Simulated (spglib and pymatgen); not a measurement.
Simulated powder pattern, Co Kα, λ = 1.79026 Å (kinematic, ideal powder, no thermal factors, no anomalous dispersion; the 14 strongest lines at most, above 1 %, up to 2θ = 90°):

```csv
2θ (°),I/Imax (%)
35.94,39
40.67,8.3
43.88,42
48.94,32
51.12,58
51.43,100
52.37,30
55.68,13
57.97,18
70.64,8.8
75.45,13
76.21,17
78.96,9.1
86.27,19
```

Task: Which structure gives this pattern?
A. Lu2Ga3Ni14, P6₃/mmc (No. 194), a = b = 8.2994 Å, c = 8.1146 Å, α = β = 90.00°, γ = 120.00°
B. DyGaNi, C2/m (No. 12), a = 9.7307 Å, b = 4.1905 Å, c = 6.8435 Å, α = γ = 90.00°, β = 128.95°
C. MnGaNi, P6₃/mmc (No. 194), a = b = 4.1287 Å, c = 5.1662 Å, α = β = 90.00°, γ = 120.00°
D. Lu4NiB13, P4/mnc (No. 128), a = b = 7.2200 Å, c = 6.7541 Å, α = β = γ = 90.00°

Result: A, Lu2Ga3Ni14, P6₃/mmc (No. 194), a = b = 8.2994 Å, c = 8.1146 Å, α = β = 90.00°, γ = 120.00°

Other candidates: MnGaNi, DFT-relaxed, Materials Project mp-1210773; Lu4NiB13, DFT-relaxed, Materials Project mp-1200891; DyGaNi, DFT-relaxed, Materials Project mp-1225754.

The structure is the DFT-relaxed one (GGA, GGA+U or r2SCAN) of Materials Project entry mp-1200461. Worked out with spglib and pymatgen to 0.01 Å.
